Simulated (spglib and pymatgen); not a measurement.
# Sm$_{2}$TeO$_{6}$ in P2₁2₁2₁

Space group P2₁2₁2₁ (No. 19); a = 5.375 Å, b = 9.235 Å, c = 10.098 Å, α = 90.00°, β = 90.00°, γ = 90.00°

```tsv
atom	site	symmetry	x	y	z
Sm	4a	1	0.0247	0.3959	0.0399
Sm	4a	1	0.0346	0.2827	0.6365
Te	4a	1	0.0414	0.0046	0.1448
O	4a	1	0.9264	0.1507	0.0244
O	4a	1	0.1669	0.5528	0.2100
O	4a	1	0.3178	0.1378	0.7586
O	4a	1	0.3106	0.1389	0.1774
O	4a	1	0.2231	0.3876	0.4332
O	4a	1	0.2528	0.0856	0.5079
```

### Question
Do the factor-group analysis of the Γ-point phonons.

### Answer
Point group 222, 36 atoms in the primitive cell, 108 modes. Γ = 27A + 27B1 + 27B2 + 27B3. Acoustic: B1 + B2 + B3. IR active: 26B1 + 26B2 + 26B3. Raman active: 27A + 26B1 + 26B2 + 26B3. Silent: none. (Labels as in phonopy's character tables, standard setting.)

The structure is the DFT-relaxed one (GGA, GGA+U or r2SCAN) of Materials Project entry mp-772900. (spglib and pymatgen; tolerance 0.01 Å.)
